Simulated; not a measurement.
Input file for Al(AsH2)(Me)(OH) (CH6AlAsO), SMILES [CH3][Al]([OH])[AsH2], PBE-D3(BJ)/def2-SVP.

Input for the program:
```yaml
crystal:
  periodic: [false, false, false]
  atoms:
    - {symbol: Al, position_ang: [0.82969436, 0.59747390, -0.05209268]}
    - {symbol: As, position_ang: [-1.13292528, -0.81714833, 0.14568785]}
    - {symbol: H, position_ang: [-0.25883740, -2.06615844, 0.11000284]}
    - {symbol: H, position_ang: [-1.32254035, -0.81223321, -1.36972780]}
    - {symbol: C, position_ang: [0.96142683, 2.09929390, -1.29510329]}
    - {symbol: H, position_ang: [1.18484982, 1.73252965, -2.31190848]}
    - {symbol: H, position_ang: [1.74906309, 2.81985713, -1.02279220]}
    - {symbol: H, position_ang: [0.00605161, 2.64572087, -1.36088639]}
    - {symbol: O, position_ang: [2.07155879, 0.20181216, 1.05348488]}
    - {symbol: H, position_ang: [2.90088935, 0.66875768, 1.16755835]}
basis:
  gaussian:
    orbitals: def2-SVP
hamiltonian:
  xc: pbe
  dispersion: d3bj
relax: {f_tol: 0.002, max_steps: 200}
```

Log of the run:

```
[...]
integrals: 0.05 GiB planned
1205 factors; their error is unknown
mean field: 0.28 GiB planned
mean field evaluation 32: about -70593.4492 eV, gradient 4.5e-1 eV
mean field -70593.38140354 eV, -2594.2589166674 hartree, gradient 1.4e-5 eV, S^2 0.000000; 0 other end points of the search recorded, 0 dependent functions left out
the calculation of the forces begins
reference -70593.38144132 eV, -2594.2589180558 hartree; 33, 33 occupied and 75, 75 virtual orbitals, 1205 factors
relax step   4: F+E_penalty+E_count = -70593.56815479 eV  Δ(F+E_penalty+E_count) = -5.349e-4 eV  max|allowed force component| = 4.035e-2 eV/Å  Δτ_max = 0.0107 Å  (31 SCF iters, accepted)
these checks for a lower state are left out or cut short: starts, cluster_reference, orbital_swaps, neighbouring_geometries, increment
integrals: 0.05 GiB planned
1205 factors; their error is unknown
mean field: 0.28 GiB planned
mean field -70593.38159284 eV, -2594.2589236243 hartree, gradient 1.0e-5 eV, S^2 0.000000; 0 other end points of the search recorded, 0 dependent functions left out
the calculation of the forces begins
reference -70593.38163061 eV, -2594.2589250124 hartree; 33, 33 occupied and 75, 75 virtual orbitals, 1205 factors
relax step   5: F+E_penalty+E_count = -70593.56840753 eV  Δ(F+E_penalty+E_count) = -2.527e-4 eV  max|allowed force component| = 3.144e-2 eV/Å  Δτ_max = 0.0055 Å  (24 SCF iters, accepted)
these checks for a lower state are left out or cut short: starts, cluster_reference, orbital_swaps, neighbouring_geometries, increment
integrals: 0.05 GiB planned
1205 factors; their error is unknown
mean field: 0.28 GiB planned
mean field -70593.38194271 eV, -2594.2589364816 hartree, gradient 1.5e-5 eV, S^2 0.000000; 0 other end points of the search recorded, 0 dependent functions left out
the calculation of the forces begins
reference -70593.38198046 eV, -2594.2589378690 hartree; 33, 33 occupied and 75, 75 virtual orbitals, 1205 factors
relax step   6: F+E_penalty+E_count = -70593.56890011 eV  Δ(F+E_penalty+E_count) = -4.926e-4 eV  max|allowed force component| = 3.044e-2 eV/Å  Δτ_max = 0.0182 Å  (30 SCF iters, accepted)
these checks for a lower state are left out or cut short: starts, cluster_reference, orbital_swaps, neighbouring_geometries, increment
integrals: 0.05 GiB planned
1205 factors; their error is unknown
mean field: 0.28 GiB planned
mean field -70593.38213206 eV, -2594.2589434401 hartree, gradient 1.5e-5 eV, S^2 0.000000; 0 other end points of the search recorded, 0 dependent functions left out
the calculation of the forces begins
reference -70593.38216981 eV, -2594.2589448275 hartree; 33, 33 occupied and 75, 75 virtual orbitals, 1205 factors
relax step   7: F+E_penalty+E_count = -70593.56910384 eV  Δ(F+E_penalty+E_count) = -2.037e-4 eV  max|allowed force component| = 2.881e-3 eV/Å  Δτ_max = 0.0136 Å  (31 SCF iters, accepted)
these checks for a lower state are left out or cut short: starts, cluster_reference, orbital_swaps, neighbouring_geometries, increment
integrals: 0.05 GiB planned
1205 factors; their error is unknown
mean field: 0.28 GiB planned
mean field evaluation 64: about -70593.3821 eV, gradient 7.9e-6 eV
mean field -70593.38213620 eV, -2594.2589435922 hartree, gradient 7.9e-6 eV, S^2 0.000000; 0 other end points of the search recorded, 0 dependent functions left out
the calculation of the forces begins
reference -70593.38217396 eV, -2594.2589449799 hartree; 33, 33 occupied and 75, 75 virtual orbitals, 1205 factors
relax step   8: F+E_penalty+E_count = -70593.56911109 eV  Δ(F+E_penalty+E_count) = -7.249e-6 eV  max|allowed force component| = 2.395e-3 eV/Å  Δτ_max = 0.0061 Å  (23 SCF iters, accepted)
these checks for a lower state are left out or cut short: starts, cluster_reference, orbital_swaps, neighbouring_geometries, increment
integrals: 0.05 GiB planned
1205 factors; their error is unknown
mean field: 0.28 GiB planned
mean field -70593.38214329 eV, -2594.2589438529 hartree, gradient 2.5e-5 eV, S^2 0.000000; 0 other end points of the search recorded, 0 dependent functions left out
the calculation of the forces begins
reference -70593.38218106 eV, -2594.2589452408 hartree; 33, 33 occupied and 75, 75 virtual orbitals, 1205 factors
relax step   9: F+E_penalty+E_count = -70593.56911674 eV  Δ(F+E_penalty+E_count) = -5.642e-6 eV  max|allowed force component| = 1.715e-3 eV/Å  Δτ_max = 0.0022 Å  (22 SCF iters, accepted)
these checks for a lower state are left out or cut short: starts, cluster_reference, orbital_swaps, neighbouring_geometries, increment
integrals: 0.05 GiB planned
1205 factors; their error is unknown
mean field: 0.28 GiB planned
mean field -70593.38214974 eV, -2594.2589440901 hartree, gradient 7.8e-6 eV, S^2 0.000000; 0 other end points of the search recorded, 0 dependent functions left out
the calculation of the forces begins
reference -70593.38218752 eV, -2594.2589454782 hartree; 33, 33 occupied and 75, 75 virtual orbitals, 1205 factors
relax step  10: F+E_penalty+E_count = -70593.56911996 eV  Δ(F+E_penalty+E_count) = -3.229e-6 eV  max|allowed force component| = 1.763e-3 eV/Å  Δτ_max = 0.0017 Å  (23 SCF iters, accepted)
these checks for a lower state are left out or cut short: starts, cluster_reference, orbital_swaps, neighbouring_geometries, increment
integrals: 0.05 GiB planned
1205 factors; their error is unknown
mean field: 0.28 GiB planned
mean field -70593.38216016 eV, -2594.2589444728 hartree, gradient 2.6e-5 eV, S^2 0.000000; 0 other end points of the search recorded, 0 dependent functions left out
the calculation of the forces begins
reference -70593.38219794 eV, -2594.2589458613 hartree; 33, 33 occupied and 75, 75 virtual orbitals, 1205 factors
relax step  11: F+E_penalty+E_count = -70593.56912622 eV  Δ(F+E_penalty+E_count) = -6.251e-6 eV  max|allowed force component| = 1.661e-3 eV/Å  Δτ_max = 0.0056 Å  (22 SCF iters, accepted)
these checks for a lower state are left out or cut short: starts, cluster_reference, orbital_swaps, neighbouring_geometries, increment
integrals: 0.05 GiB planned
1205 factors; their error is unknown
mean field: 0.28 GiB planned
mean field -70593.38216434 eV, -2594.2589446263 hartree, gradient 1.5e-5 eV, S^2 0.000000; 0 other end points of the search recorded, 0 dependent functions left out
the calculation of the forces begins
reference -70593.38220214 eV, -2594.2589460156 hartree; 33, 33 occupied and 75, 75 virtual orbitals, 1205 factors
relax step  12: F+E_penalty+E_count = -70593.56913524 eV  Δ(F+E_penalty+E_count) = -9.021e-6 eV  max|allowed force component| = 3.199e-3 eV/Å  Δτ_max = 0.0111 Å  (30 SCF iters, accepted)
these checks for a lower state are left out or cut short: starts, cluster_reference, orbital_swaps, neighbouring_geometries, increment
integrals: 0.05 GiB planned
1205 factors; their error is unknown
mean field: 0.28 GiB planned
mean field evaluation 96: about -70593.3822 eV, gradient 1.5e-5 eV
mean field -70593.38217073 eV, -2594.2589448613 hartree, gradient 1.5e-5 eV, S^2 0.000000; 0 other end points of the search recorded, 0 dependent functions left out
the calculation of the forces begins
reference -70593.38220855 eV, -2594.2589462512 hartree; 33, 33 occupied and 75, 75 virtual orbitals, 1205 factors
relax step  13: F+E_penalty+E_count = -70593.56914184 eV  Δ(F+E_penalty+E_count) = -6.606e-6 eV  max|allowed force component| = 8.318e-3 eV/Å  Δτ_max = 0.0132 Å  (30 SCF iters, accepted)
these checks for a lower state are left out or cut short: starts, cluster_reference, orbital_swaps, neighbouring_geometries, increment
integrals: 0.05 GiB planned
1205 factors; their error is unknown
mean field: 0.28 GiB planned
mean field -70593.38215847 eV, -2594.2589444108 hartree, gradient 1.9e-5 eV, S^2 0.000000; 0 other end points of the search recorded, 0 dependent functions left out
the calculation of the forces begins
reference -70593.38219629 eV, -2594.2589458008 hartree; 33, 33 occupied and 75, 75 virtual orbitals, 1205 factors
relax step  14: F+E_penalty+E_count = -70593.56914563 eV  Δ(F+E_penalty+E_count) = -3.790e-6 eV  max|allowed force component| = 9.014e-3 eV/Å  Δτ_max = 0.0045 Å  (23 SCF iters, accepted)
these checks for a lower state are left out or cut short: starts, cluster_reference, orbital_swaps, neighbouring_geometries, increment
integrals: 0.05 GiB planned
1205 factors; their error is unknown
mean field: 0.28 GiB planned
mean field -70593.38216280 eV, -2594.2589445700 hartree, gradient 6.2e-6 eV, S^2 0.000000; 0 other end points of the search recorded, 0 dependent functions left out
the calculation of the forces begins
reference -70593.38220063 eV, -2594.2589459600 hartree; 33, 33 occupied and 75, 75 virtual orbitals, 1205 factors
relax step  15: F+E_penalty+E_count = -70593.56914914 eV  Δ(F+E_penalty+E_count) = -3.508e-6 eV  max|allowed force component| = 6.150e-3 eV/Å  Δτ_max = 0.0014 Å  (23 SCF iters, accepted)
these checks for a lower state are left out or cut short: starts, cluster_reference, orbital_swaps, neighbouring_geometries, increment
integrals: 0.05 GiB planned
1205 factors; their error is unknown
mean field: 0.28 GiB planned
mean field -70593.38216478 eV, -2594.2589446425 hartree, gradient 2.3e-5 eV, S^2 0.000000; 0 other end points of the search recorded, 0 dependent functions left out
the calculation of the forces begins
reference -70593.38220260 eV, -2594.2589460326 hartree; 33, 33 occupied and 75, 75 virtual orbitals, 1205 factors
relax step  16: F+E_penalty+E_count = -70593.56915134 eV  Δ(F+E_penalty+E_count) = -2.196e-6 eV  max|allowed force component| = 3.661e-3 eV/Å  Δτ_max = 0.0028 Å  (22 SCF iters, accepted)
these checks for a lower state are left out or cut short: starts, cluster_reference, orbital_swaps, neighbouring_geometries, increment
integrals: 0.05 GiB planned
1205 factors; their error is unknown
mean field: 0.28 GiB planned
mean field -70593.38217479 eV, -2594.2589450104 hartree, gradient 1.5e-5 eV, S^2 0.000000; 0 other end points of the search recorded, 0 dependent functions left out
the calculation of the forces begins
reference -70593.38221262 eV, -2594.2589464008 hartree; 33, 33 occupied and 75, 75 virtual orbitals, 1205 factors
relax step  17: F+E_penalty+E_count = -70593.56915276 eV  Δ(F+E_penalty+E_count) = -1.426e-6 eV  max|allowed force component| = 1.376e-3 eV/Å  Δτ_max = 0.0073 Å  (24 SCF iters, accepted)
integrals: 0.05 GiB planned
1205 factors; their error is unknown
mean field: 0.28 GiB planned
mean field evaluation 128: about -70593.4455 eV, gradient 1.6e0 eV
mean field -70593.38217479 eV, -2594.2589450104 hartree, gradient 1.8e-5 eV, S^2 0.000000; 1 other end points of the search recorded, 0 dependent functions left out
the calculation of the forces begins
reference -70593.38221262 eV, -2594.2589464008 hartree; 33, 33 occupied and 75, 75 virtual orbitals, 1205 factors
Total energy: -70593.56919060 eV, -2594.2658177147 hartree
Atom 0 at     0.821584     0.593441    -0.046384 Å, force     0.001376     0.000250    -0.000504 eV/Å
Atom 1 at    -1.149811    -0.839732     0.159406 Å, force    -0.000119    -0.001337    -0.000082 eV/Å
Atom 2 at    -0.232469    -2.075440     0.081902 Å, force    -0.000383     0.000706     0.000357 eV/Å
Atom 3 at    -1.324477    -0.809849    -1.373444 Å, force     0.000959     0.000717     0.000826 eV/Å
Atom 4 at     0.967422     2.100922    -1.300595 Å, force     0.000530     0.000307     0.000185 eV/Å
Atom 5 at     1.141545     1.724266    -2.331730 Å, force    -0.000317     0.000094    -0.001037 eV/Å
Atom 6 at     1.793676     2.799242    -1.054339 Å, force     0.000220    -0.000211     0.000425 eV/Å
Atom 7 at     0.021979     2.682773    -1.331432 Å, force    -0.000823     0.000055    -0.000095 eV/Å
Atom 8 at     2.061542     0.196416     1.088892 Å, force    -0.001318    -0.000709     0.000171 eV/Å
Atom 9 at     2.888240     0.697867     1.171947 Å, force    -0.000125     0.000129    -0.000246 eV/Å
Dipole moment:     0.307123     0.318221    -0.193792 e Å
```

The calculation finished and met its thresholds.
